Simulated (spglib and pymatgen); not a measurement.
Space group Pnma (No. 62); a = 9.773 Å, b = 7.593 Å, c = 13.336 Å, α = β = γ = 90.00°

```
atom  site  symmetry       x       y       z
----  ----  --------  ------  ------  ------
Rb      4c       .m.  0.1244  0.2500  0.0838
Rb      4c       .m.  0.0173  0.7500  0.3273
Co      4c       .m.  0.2264  0.2500  0.4238
Br      8d         1  0.1788  0.0054  0.8462
Br      4c       .m.  0.4828  0.2500  0.0903
Br      4c       .m.  0.1842  0.7500  0.0912
```

How many optical modes are there at Γ, of which symmetry, and which show in IR and Raman spectra?

Point group mmm, 28 atoms in the primitive cell, 84 modes. Γ = 13Ag + 8B1g + 13B2g + 8B3g + 8Au + 13B1u + 8B2u + 13B3u. Acoustic: B1u + B2u + B3u. IR active: 12B1u + 7B2u + 12B3u. Raman active: 13Ag + 8B1g + 13B2g + 8B3g. Silent: 8Au. (Labels as in phonopy's character tables, standard setting.)

Can this crystal be polar, piezoelectric or chiral, and how many independent tensor components has it?

Point group: mmm
Centre of inversion: yes
Chiral (Sohncke) group: no
Spontaneous polarisation: forbidden
Dielectric tensor: 3 independent; non-zero ε11, ε22, ε33
Piezoelectric tensor: all zero
Elastic tensor: 9 independent; non-zero C11, C12, C13, C22, C23, C33, C44, C55, C66

(Cartesian frame: a along x, b in the xy plane; Voigt indices.)

Coordinates from mp-23366 of the Materials Project (computed, not measured). (spglib and pymatgen; tolerance 0.01 Å.)
